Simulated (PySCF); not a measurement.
A structure optimised at PBE0-D3(BJ)/def2-SVP, used in a PySCF frequency run:

```xyz
4

Br     1.8196     1.0505    -0.0856
Si     0.0000     0.0000     0.6420
Br     0.0000    -2.1011    -0.0856
Br    -1.8196     1.0505    -0.0856
```
Charge 0, spin multiplicity 2.

Question: Write its SMILES, formula and point group.

Answer: Br[Si](Br)Br, Br3Si, C3v

Question: What are its rotational constants (standard atomic weights)?

Answer: 0.93172, 0.93172, 0.47758 GHz
